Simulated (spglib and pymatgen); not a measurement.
Simulated powder pattern, Cu Kα1, λ = 1.54056 Å (kinematic, ideal powder, no thermal factors, no anomalous dispersion; the 14 strongest lines at most, above 1 %, up to 2θ = 90°):

```tsv
2θ (°)	I/Imax (%)
5.21	7.8
26.20	100
26.29	32
30.37	28
43.42	39
43.54	37
51.42	15
51.47	29
51.57	14
63.17	12
69.51	11
79.77	12
85.66	6.3
85.74	6.3
```

### Question
To which candidate does the pattern belong?
A) Cd5TeS4, I-4m2 (No. 119), a = b = 4.3025 Å, c = 30.1673 Å, α = β = γ = 90.00°
B) MnZn3S4, P3m1 (No. 156), a = b = 3.8806 Å, c = 12.7325 Å, α = β = 90.00°, γ = 120.00°
C) Ho4MnS7, Cm (No. 8), a = 12.4792 Å, b = 3.7761 Å, c = 11.4112 Å, α = γ = 90.00°, β = 105.01°
D) MnCd4S5, R3m, hexagonal axes (No. 160), a = b = 4.1648 Å, c = 50.8098 Å, α = β = 90.00°, γ = 120.00°

### Answer
D, MnCd4S5, R3m, hexagonal axes (No. 160), a = b = 4.1648 Å, c = 50.8098 Å, α = β = 90.00°, γ = 120.00°

Other candidates: Ho4MnS7, DFT-relaxed, Materials Project mp-1223970; Cd5TeS4, DFT-relaxed, Materials Project mp-1226820; MnZn3S4, DFT-relaxed, Materials Project mp-1221534.

Structure: Materials Project mp-1221678, relaxed with DFT. By spglib and pymatgen, symprec 0.01 Å.
